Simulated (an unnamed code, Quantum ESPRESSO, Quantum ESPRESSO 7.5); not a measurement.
# Ta2NO2 MXene, 1 layer in an electric field

How does Ta2NO2 MXene, 1 layer respond to a gate-like field without added charge?

Main program and level: Quantum ESPRESSO 7.5; plane-wave DFT, RPBE, GBRV ultrasoft pseudopotentials made under PBE (geometry and cross-check by the unnamed code with PAW datasets; geometry under PBE).

### Step 1. The structure

The cell holds 5 atoms: 2 O, 2 Ta and 1 N. Its edges and angles: a = 3.155 Å, b = 3.155 Å, c = 21.922 Å, α = 90.0°, β = 90.0°, γ = 120.0°. It derives from Ta2NO2. Vacuum lies along c.

This run has no spin polarisation although its electron count is odd. A spin-polarised state was not tried and may lie lower.

### Step 2. Geometry from the unnamed code

The geometry comes first, from a plane-wave PAW code, so that the later runs on this slab share one structure.

The input, input.yaml:

```yaml
crystal:
  lattice:
    - [3.15458, 0.0, 0.0]
    - [-1.57729, 2.7319464183, 0.0]
    - [0.0, 0.0, 21.9216887741]
  atoms:
    - { symbol: O, position: [0.3333333333, 0.6666666667, 0.3877438498] }
    - { symbol: Ta, position: [0.6666666667, 0.3333333333, 0.4432200121] }
    - { symbol: "N", position: [0.0, 0.0, 0.5] }
    - { symbol: Ta, position: [0.3333333333, 0.6666666667, 0.5567799879] }
    - { symbol: O, position: [0.6666666667, 0.3333333333, 0.6122561502] }
kpoints:
  mp_grid: { grid: [12, 12, 1] }
hamiltonian:
  xc: pbe
scf:
  occupations: { method: fermi_dirac, width: 0.05 }
  convergence: { dr2_threshold: 1.0e-08 }
efield:
  axis: 3
  dipole_correction: true
  ramp_position: 0.97
  ramp_width: 0.04
relax:
  f_tol: 0.01
  cell: { fix: [c, alpha, beta] }
output:
  write_potential: true
  write_density: true
  volumetric_format: npy
```

Run with:

```
$ dft run input.yaml --threads 4 --pin off --max-ram 8192MiB --backend cpu --events-out ev --progress --plain --runs-dir out
```

Numbers of over 12 decimals in the logs are rounded to 6 here.

The log of the run:

```text
Warning: relax.cell: scf.convergence.dr2_threshold = 1e-8 eV is looser than the 5e-10 eV advised for a relaxation that steers and ends on the stress (1e-10 eV for each atom of the cell: 5). What an SCF threshold leaves in a stress goes as its square root, and in the free energy as the threshold itself, and one threshold admits the most on a small cell: [figures from the program's tests cut] Set scf.convergence.dr2_threshold to 5e-10 eV or tighter. The threshold is an SCF's pass mark: one that does not reach it within its budget of iterations ends unconverged, or closes short of it on a stop that the run arms, and scf.convergence.dr2_threshold's page says what that costs each kind of run
Engine: dft, aarch64-unknown-linux-gnu
Pseudopotentials: kind: paw
Pseudopotential: O, paw, valence charge 6, recommended cutoff 420 eV (normal), O.paw
Pseudopotential: Ta, paw, valence charge 13, recommended cutoff 420 eV (normal), Ta.paw
Pseudopotential: N, paw, valence charge 5, recommended cutoff 420 eV (normal), N.paw
Functional definition: PBE
  parameter kappa = 0.804
  parameter beta = 0.066725
  exchange = pbe_x(kappa = kappa, mu = beta*pi^2/3)
  correlation = pbe_c(beta = beta)
Crystal: 5 atoms, lattice volume = 188.924 Å³
Basis set: ecut = 420 eV, 3613 PW (Γ), exchange–correlation on 48×48×300 points (8 copies of the dense FFT grid, shifted against one another)
Bands: 27, of which v1, the nominal top of the filled ones, is band 22 counted from 1 (21 counted from 0)
Symmetry: 6 space group operations
k-points: 19 of 144 (time reversal used)
Non-local potential: O, projectors of the file, l = 0: 2, l = 1: 2, l = 2: 1
Non-local potential: Ta, projectors of the file, l = 0: 3, l = 1: 2, l = 2: 2, l = 3: 1
Non-local potential: N, projectors of the file, l = 0: 2, l = 1: 2, l = 2: 1
PAW form: soft (Blöchl's): semilocal exchange-correlation on the pseudo side does not see the compensation charge
PAW one-centre angular grid: O, 110 points (default); XC on 64 Gauss nodes
PAW one-centre angular grid: Ta, 590 points (default); XC on 64 Gauss nodes
PAW one-centre angular grid: N, 110 points (default); XC on 64 Gauss nodes
Initial density: superposition of atomic densities (neutral atoms: chi_scale 0, normalization atom), corrected by the library's trained network
Initial wavefunctions: pseudopotential atomic-orbital guess
Functional: x = pbe(κ = 0.804, μ = 0.219515), c = pbe(β = 0.066725)
SCF iter   1: F=—  HF=-21387.036927 eV  |F-HF|=—  |Δ(HF+E_count)|=         —  Δρ=2.92e-3  dr2=4.27e-2  ethr=1.77e-3  p=0.000 e·Å  D=3.18e-5 V/Å  ΔV_dip=-0.00 eV  dr2_dipole=1.13e-8  V_vac-E_F(+/−)=6.21/6.21 eV  ⟨swp⟩=9.4  Hψ=2979  notcnv=0
efield: sawtooth ramp at fractional position 0.9700 (set: `efield.ramp_position`, or a place that a band, a saddle search or an elastic batch's reference lends), width 0.0400; the density the first Hamiltonian is built on has a dipole p = 0.000 e·Å; the dipole correction subtracts the counter field D = 3.18e-5 V/Å, which shifts the + side's vacuum level by -0.00 eV against the − side's; the planar-averaged density in the ramp window peaks in size at 5.5e-6 e/Å³
preconditioner: auto → LDOS  [metal: Δε(μ)=0.040 eV  Ē_g=9.925 eV  σ=0.050 eV  W_gap=0.19  n_scr=14 (ndim 8)  ℏωp=14.0 eV  f_vac=0.660  D(μ)=1.67/eV (n_scr^D=8)  β→1.0]
SCF iter   2: F=—  HF=-21387.031960 eV  |F-HF|=—  |Δ(HF+E_count)|=   4.97e-3  Δρ=1.05e-3  dr2=3.91e-3  ethr=9.93e-5  p=0.000 e·Å  D=5.12e-5 V/Å  ΔV_dip=-0.00 eV  dr2_dipole=2.62e-7  V_vac-E_F(+/−)=5.89/5.89 eV  ⟨swp⟩=2.3  Hψ=991  notcnv=0  defer=5
SCF iter   3: F=—  HF=-21387.032284 eV  |F-HF|=—  |Δ(HF+E_count)|=   3.24e-4  Δρ=3.21e-4  dr2=3.28e-4  ethr=9.08e-6  p=-0.000 e·Å  D=-1.45e-5 V/Å  ΔV_dip=0.00 eV  dr2_dipole=2.49e-9  V_vac-E_F(+/−)=5.96/5.96 eV  ⟨swp⟩=3.2  Hψ=1143  notcnv=0  defer=5
SCF iter   4: F=—  HF=-21387.032251 eV  |F-HF|=—  |Δ(HF+E_count)|=   3.27e-5  Δρ=5.99e-5  dr2=5.50e-6  ethr=7.62e-7  p=0.000 e·Å  D=5.12e-6 V/Å  ΔV_dip=-0.00 eV  dr2_dipole=1.89e-11  V_vac-E_F(+/−)=5.95/5.95 eV  ⟨swp⟩=2.1  Hψ=856  notcnv=0  defer=5
SCF iter   5: F=—  HF=-21387.032120 eV  |F-HF|=—  |Δ(HF+E_count)|=   1.31e-4  Δρ=1.58e-5  dr2=5.73e-7  ethr=1.28e-8  p=-0.000 e·Å  D=-1.38e-6 V/Å  ΔV_dip=0.00 eV  dr2_dipole=1.12e-10  V_vac-E_F(+/−)=5.95/5.95 eV  ⟨swp⟩=3.1  Hψ=1176  notcnv=0  defer=5
SCF iter   6: F=—  HF=-21387.032120 eV  |F-HF|=—  |Δ(HF+E_count)|=   1.86e-8  Δρ=6.43e-6  dr2=5.90e-8  ethr=1.33e-9  p=0.000 e·Å  D=2.26e-6 V/Å  ΔV_dip=-0.00 eV  dr2_dipole=2.09e-11  V_vac-E_F(+/−)=5.94/5.94 eV  ⟨swp⟩=3.0  Hψ=1137  notcnv=0  defer=5
SCF iter   7: F=-21387.032120 eV  HF=-21387.032120 eV  |F-HF|=4.19e-9  |Δ(HF+E_count)|=   1.68e-7  Δρ=9.88e-7  dr2=9.18e-10  ethr=2.33e-11  p=0.000 e·Å  D=8.07e-7 V/Å  ΔV_dip=-0.00 eV  dr2_dipole=1.31e-12  V_vac-E_F(+/−)=5.94/5.94 eV  ⟨swp⟩=11.9  Hψ=4134  notcnv=0
SCF 1 converged in 7 iterations: F = -21387.032120 eV  dr2 = 9.18e-10
  greatest PAW one-centre occupation: 0.999 electrons in one spin orbital (limit 2), on the Ta atom at site 1 (counted from 0), in its partial waves of l = 0
relax step   1: F+E_penalty+E_count = -21387.03212036 eV  Δ(F+E_penalty+E_count) = +0.000e0 eV  max|allowed force component| = 2.223e0 eV/Å  Δτ_max = 0.0000 Å  P = -5.810 GPa  Ω = 188.924 Å³  fix = [c, alpha, beta]  reactions: c -7.978 GPa  (7 SCF iters, accepted)
Crystal: 5 atoms, lattice volume = 186.774 Å³
Initial density: handed on by an earlier stage of this run
Initial wavefunctions: those handed on with the density
iter 1 solved again at ethr=9.51e-4 eV; its pass at ethr=3.10e-3 eV (dr2=4.09e-1 eV) is discarded
SCF iter   1: F=—  HF=-21387.608177 eV  |F-HF|=—  |Δ(HF+E_count)|=         —  Δρ=1.59e-2  dr2=4.21e-1  ethr=9.51e-4  p=0.000 e·Å  D=7.79e-7 V/Å  ΔV_dip=-0.00 eV  dr2_dipole=6.71e-11  V_vac-E_F(+/−)=6.19/6.19 eV  ⟨swp⟩=1.9  Hψ=3739  notcnv=0
efield: sawtooth ramp at fractional position 0.9700 (set: `efield.ramp_position`, or a place that a band, a saddle search or an elastic batch's reference lends), width 0.0400; the density the first Hamiltonian is built on has a dipole p = 0.000 e·Å; the dipole correction subtracts the counter field D = 7.79e-7 V/Å, which shifts the + side's vacuum level by -0.00 eV against the − side's; the planar-averaged density in the ramp window peaks in size at 3.2e-6 e/Å³
preconditioner: auto → LDOS  [metal: Δε(μ)=0.026 eV  Ē_g=10.627 eV  σ=0.050 eV  W_gap=0.13  n_scr=14 (ndim 8)  ℏωp=14.1 eV  f_vac=0.677  D(μ)=2.14/eV (n_scr^D=10)  β→1.0]
[...]
SCF iter   2: F=—  HF=-21387.472767 eV  |F-HF|=—  |Δ(HF+E_count)|=   9.68e-5  Δρ=2.73e-4  dr2=1.29e-4  ethr=1.40e-6  p=-0.000 e·Å  D=-6.90e-6 V/Å  ΔV_dip=0.00 eV  dr2_dipole=6.99e-9  V_vac-E_F(+/−)=5.22/5.22 eV  ⟨swp⟩=2.5  Hψ=872  notcnv=0
SCF iter   3: F=—  HF=-21387.472723 eV  |F-HF|=—  |Δ(HF+E_count)|=   4.44e-5  Δρ=5.56e-5  dr2=4.66e-6  ethr=3.00e-7  p=-0.000 e·Å  D=-1.37e-6 V/Å  ΔV_dip=0.00 eV  dr2_dipole=8.93e-10  V_vac-E_F(+/−)=5.21/5.21 eV  ⟨swp⟩=2.0  Hψ=775  notcnv=0
SCF iter   4: F=—  HF=-21387.472656 eV  |F-HF|=—  |Δ(HF+E_count)|=   6.73e-5  Δρ=1.26e-5  dr2=2.18e-7  ethr=1.08e-8  p=0.000 e·Å  D=2.31e-7 V/Å  ΔV_dip=-0.00 eV  dr2_dipole=4.15e-11  V_vac-E_F(+/−)=5.21/5.21 eV  ⟨swp⟩=3.2  Hψ=954  notcnv=0
SCF iter   5: F=-21387.472656 eV  HF=-21387.472656 eV  |F-HF|=1.06e-7  |Δ(HF+E_count)|=   3.76e-7  Δρ=2.75e-6  dr2=8.54e-9  ethr=2.33e-11  p=0.000 e·Å  D=7.51e-7 V/Å  ΔV_dip=-0.00 eV  dr2_dipole=7.04e-13  V_vac-E_F(+/−)=5.21/5.21 eV  ⟨swp⟩=10.7  Hψ=4750  notcnv=0
SCF 3 converged in 5 iterations: F = -21387.472656 eV  dr2 = 8.54e-9
relax step   3: F+E_penalty+E_count = -21387.47265603 eV  Δ(F+E_penalty+E_count) = -7.126e-4 eV  max|allowed force component| = 2.346e-2 eV/Å  Δτ_max = 0.0086 Å  P = -0.001 GPa  Ω = 186.590 Å³  energy of the carried Pulay correction = +2.869e-3 eV  fix = [c, alpha, beta]  reactions: c -0.053 GPa  (5 SCF iters, accepted)
[...]
relax step   4: F+E_penalty+E_count = -21387.47255070 eV  Δ(F+E_penalty+E_count) = +1.053e-4 eV  max|allowed force component| = 3.415e-3 eV/Å  Δτ_max = 0.0019 Å  P = +0.000 GPa  Ω = 186.716 Å³  energy of the carried Pulay correction = +2.714e-3 eV  fix = [c, alpha, beta]  reactions: c +0.010 GPa  (4 SCF iters, accepted)
Initial wavefunctions: pseudopotential atomic-orbital guess (no wavefunctions were taken with the density)
iter 1 solved again at ethr=5.29e-7 eV; its pass at ethr=3.10e-3 eV (dr2=2.27e-4 eV) is discarded
SCF iter   1: F=—  HF=-21387.470087 eV  |F-HF|=—  |Δ(HF+E_count)|=         —  Δρ=5.34e-5  dr2=7.78e-7  ethr=5.29e-7  p=0.000 e·Å  D=8.88e-7 V/Å  ΔV_dip=-0.00 eV  dr2_dipole=1.64e-11  V_vac-E_F(+/−)=5.21/5.21 eV  ⟨swp⟩=4.1  Hψ=4547  notcnv=0
efield: sawtooth ramp at fractional position 0.9700 (set: `efield.ramp_position`, or a place that a band, a saddle search or an elastic batch's reference lends), width 0.0400; the density the first Hamiltonian is built on has a dipole p = 0.000 e·Å; the dipole correction subtracts the counter field D = 8.88e-7 V/Å, which shifts the + side's vacuum level by -0.00 eV against the − side's; the planar-averaged density in the ramp window peaks in size at 2.9e-6 e/Å³
SCF iter   2: F=—  HF=-21387.470021 eV  |F-HF|=—  |Δ(HF+E_count)|=   6.63e-5  Δρ=1.92e-5  dr2=4.39e-7  ethr=1.81e-9  p=0.000 e·Å  D=1.30e-6 V/Å  ΔV_dip=-0.00 eV  dr2_dipole=1.16e-11  V_vac-E_F(+/−)=5.21/5.21 eV  ⟨swp⟩=3.7  Hψ=1246  notcnv=0
SCF iter   3: F=—  HF=-21387.470021 eV  |F-HF|=—  |Δ(HF+E_count)|=   6.27e-8  Δρ=4.32e-6  dr2=1.83e-8  ethr=1.02e-9  p=0.000 e·Å  D=8.96e-7 V/Å  ΔV_dip=-0.00 eV  dr2_dipole=8.28e-15  V_vac-E_F(+/−)=5.21/5.21 eV  ⟨swp⟩=2.0  Hψ=775  notcnv=0
SCF iter   4: F=-21387.470021 eV  HF=-21387.470021 eV  |F-HF|=4.36e-9  |Δ(HF+E_count)|=   4.93e-8  Δρ=5.56e-7  dr2=4.86e-10  ethr=2.33e-11  p=0.000 e·Å  D=9.12e-7 V/Å  ΔV_dip=-0.00 eV  dr2_dipole=7.23e-15  V_vac-E_F(+/−)=5.21/5.21 eV  ⟨swp⟩=15.9  Hψ=4645  notcnv=0
SCF 5 converged in 4 iterations: F = -21387.470021 eV  dr2 = 4.86e-10
relax step   5: F+E_penalty+E_count = -21387.47002071 eV  Δ(F+E_penalty+E_count) = +2.530e-3 eV  max|allowed force component| = 3.556e-3 eV/Å  Δτ_max = 0.0000 Å  P = -0.025 GPa  Ω = 186.716 Å³  fix = [c, alpha, beta]  reactions: c -0.005 GPa  stress off target by 3.54e-2 GPa on what of the cell is left free  SCF on the basis re-selected at this cell (its energy is not comparable with the rows above)  (4 SCF iters)
basis re-selected at this cell: Δ(F+E_penalty+E_count) = +2.530e-3 eV, ΔP = -0.025 GPa vs the last step (what re-selecting the basis moved, of the pressure what is left beyond the Pulay correction that the steps carried, after the strain that the cell walked since its last selection, with what the two solves' SCF thresholds leave and, on support functions, any second-order correction that the steps lacked; it is no m [...]
WARN: The output density's exchange-correlation potential varies sharply where the density is thin. Do not read a vacuum level from v_tot or v_xc, or from such a field of the output density. On a cell that repeats whose density bears no net charge and no dipole along the vacuum's axis use v_es (v_loc + v_h of the components); under efield.dipole_correction with no amplitude use v_es + v_field, which holds any externa [...]
SCF converged after 4 iterations
Free energy (F): -21387.470021 eV
Harris-Foulkes:  -21387.470021 eV  (|F-HF|=4.36e-9)
Internal energy: -21387.454008 eV  (E = F + TS)
E sigma→0 (E₀):  -21387.462014 eV
Entropy (-TS):   -0.016013 eV (-3.203 meV/atom)
Fermi energy:    1.370998 eV
Dipole field:    D = 0.000001 V/Å  (p = 0.000001 e·Å, saw-weighted, corrected)
Work function:   Φ+ = 5.2126 eV   Φ− = 5.2126 eV
Levels:          The Fermi level and band energies are counted from a zero that moves with the ramp; work functions are not
--- Per-component energies (eV) ---
  E_band       = -880.541596
  E_kinetic    = 1215.649605
  E_local      = -42157.953623  (includes V_loc(G=0)·N_el)
  E_nonlocal   = 169.795989
  E_hartree    = 20441.473728
  E_xc         = -645.717608
  E_vxc        = -674.350162  (∫ρ·V_xc dr)
  E_paw        = -17236.718233  (= ΣΔE_a)
  E_vpaw       = -316.636647  (= ΣTr[D̂ρ^β])
  E_aug_tail   = 0.005344  (compensation charges beyond the density's cutoff)
  E_efield     = 0.000000  (sawtooth field / dipole correction)
  E_vefield    = -0.000010  (∫n·V_field dr)
  E_ewald      = 16826.010791
  E_smearing   = -0.016013  (= −TS)
  E_closure    = -0.000000  (closes the sum)
  Σ components = -21387.470021   (vs F -21387.470021, Δ=0.00e0)
--- Forces (eV/Å), atoms counted from 1 ---
  atom   1  O     -0.00000000     0.00000000     0.00269667
  atom   2  Ta     0.00000000     0.00000000    -0.00355621
  atom   3  N      0.00000000     0.00000000    -0.00000018
  atom   4  Ta     0.00000000    -0.00000000     0.00355510
  atom   5  O      0.00000000    -0.00000000    -0.00269547
  max |Σ_I F_I| component: 7.89e-8 eV/Å
--- Stress (GPa, compression-positive) ---
       -0.035446       0.000000       0.000000
        0.000000      -0.035446      -0.000000
        0.000000      -0.000000      -0.004672
  P = ⅓ Tr σ = -0.0252 GPa (-0.252 kbar)
--- Band table (eV; the first three rows and the last of 19) ---
  k-point 0: bands = [... 18 lower, -2.4812, -2.4812, 0.0973, 0.0973, 0.9645, 2.7382, 2.7382, 3.2823, ... 1 higher]
  k-point 1: bands = [... 18 lower, -2.7093, -2.4512, 0.1161, 0.3893, 1.0052, 2.8247, 2.8432, 3.3320, ... 1 higher]
  k-point 2: bands = [... 18 lower, -3.1066, -2.3669, -0.1739, 0.9873, 1.3646, 3.0072, 3.1398, 3.4992, ... 1 higher]
  k-point 18: bands = [... 18 lower, -3.4694, -3.4694, 1.4096, 1.4255, 1.4255, 3.8204, 3.9288, 3.9288, ... 1 higher]
--- Relaxed structure (4 steps of the walk, 4 accepted, 1 SCFs on fresh bases) ---
  F+E_penalty+E_count = -21387.47002071 eV   max|allowed force component| = 3.556e-3 eV/Å   (the final SCF, on the basis selected at the relaxed cell)
  cell:  # Å, volume = 186.7156 Å³
    - [3.136086, 0, 0]
    - [-1.568043, 2.715930, 0]
    - [0, 0, 21.9216887741]
  atoms:
    - { symbol: O, position: [0.333333, 0.666667, 0.396313] }
    - { symbol: Ta, position: [0.666667, 0.333333, 0.445658] }
    - { symbol: N, position: [0, 0, 0.500000] }
    - { symbol: Ta, position: [0.333333, 0.666667, 0.554342] }
    - { symbol: O, position: [0.666667, 0.333333, 0.603687] }
```

The job ended after 9.1 s (4 threads of Arm Neoverse V2, shared host; peak memory 0.51 GiB; 34 s of CPU time).

The steps of the relaxation:

```
step  energy less that of the first step (eV)  largest force component (eV/Å)  pressure (GPa)  volume (Å³)
   1                                   0.0000                          2.2226           -5.81       188.92
   2                                  -0.4398                          0.0580            0.19       186.77
   3                                  -0.4405                          0.0235            0.00       186.59
   4                                  -0.4404                          0.0034            0.00       186.72
  5*                                  -0.4379                          0.0036           -0.03       186.72
```

Relaxation steps marked * repeat the geometry before them on a plane-wave basis chosen anew for their cell, so energy and pressure can jump there.

Forces are held to the 6 operations that the run works with; a distortion that breaks them can't arise in this run.

```
cell as run  before  after  change
      a (Å)   3.155  3.136  -0.6 %
      b (Å)   3.155  3.136  -0.6 %
```

The atoms that moved most (Å, along periodic axes as changes of fractional coordinates times the final cell, across vacuum about the mean position):

```
atom     dx     dy      dz  length
  O5  0.000  0.000  -0.188   0.188
  O1  0.000  0.000   0.188   0.188
 Ta2  0.000  0.000   0.053   0.053
 Ta4  0.000  0.000  -0.053   0.053
```

The relaxed structure:

```cif
data_structure
_symmetry_space_group_name_H-M 'P 1'
_symmetry_Int_Tables_number 1
_cell_length_a 3.1361
_cell_length_b 3.1361
_cell_length_c 21.9217
_cell_angle_alpha 90.000
_cell_angle_beta 90.000
_cell_angle_gamma 120.000
_cell_volume 186.72
loop_
_atom_site_label
_atom_site_type_symbol
_atom_site_fract_x
_atom_site_fract_y
_atom_site_fract_z
_atom_site_occupancy
O1 O 0.33333 0.66667 0.39631 1
Ta2 Ta 0.66667 0.33333 0.44566 1
N3 N 0.00000 0.00000 0.50000 1
Ta4 Ta 0.33333 0.66667 0.55434 1
O5 O 0.66667 0.33333 0.60369 1
```

This step gave:

```
free energy                     : -21387.4700 eV
energy at zero smearing         : -21387.4620 eV
smearing term TS                : 0.01601 eV
Fermi energy                    : 1.371 eV
symmetry operations             : 6
work function of the upper face : 5.213 eV
work function of the lower face : 5.213 eV
dipole along the normal         : 1.06e-6 e·Å
```

(Part 1 of 6 ends here.)

[Logs are printed without paths, hosts, clocks, repeated set-up lines and the standing remarks that a program may print on its own settings, such as how far it seeks lower states.]

[Hosts, paths, dates, database ids (printed as entryN), source tags and the programs' standing remarks are cut or masked in the printed files.]

[Maps of the electrostatic potential energy from the unnamed code leave out the sawtooth potential of an applied field or a dipole correction, so their vacuum need not be flat; planar profiles and work functions include it.]
